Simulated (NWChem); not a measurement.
System: C2H3ClF2Si; SMILES C=C[Si](F)(F)Cl

Input file for NWChem:

```
start job
memory heap 200 mb stack 900 mb global 1100 mb
geometry units angstroms noautosym nocenter noautoz
  C     -0.782056    -2.544915    -0.098893
  C     -0.643271    -1.438049     0.658765
  Si     0.287181     0.030380     0.045427
  F      0.815765    -0.256919    -1.464513
  F      1.599012     0.341320     0.951489
  Cl    -0.857322     1.736230     0.029967
  H     -0.343590    -2.612469    -1.108711
  H     -1.339513    -3.428014     0.257115
  H     -1.099733    -1.400931     1.663919
end
basis spherical
  * library def2-svp
end
dft
  xc m06-2x
  iterations 150
end
cosmo
  do_cosmo_smd true
  solvent water
end
task dft energy
```

The geometry was optimised at PBE-D3(BJ)/def2-SVP. Solvent: water.

Level: M06-2X/def2-SVP with SMD (1 M gas to 1 M solution), gas-phase geometry. Reactions with the solvent are ignored.

**Question.** Give the results of this calculation. (M06-2X/def2-SVP, SMD on the gas-phase geometry.) Quantities: solvation free energy (kcal/mol); cavity-dispersion-structure term (kcal/mol); dipole in solution (D).

**Answer.** 
| Quantity | Value |
|---|---|
| solvation free energy (kcal/mol) | 0.2 |
| cavity-dispersion-structure term (kcal/mol) | 4.3 |
| dipole in solution (D) | 3.29 |
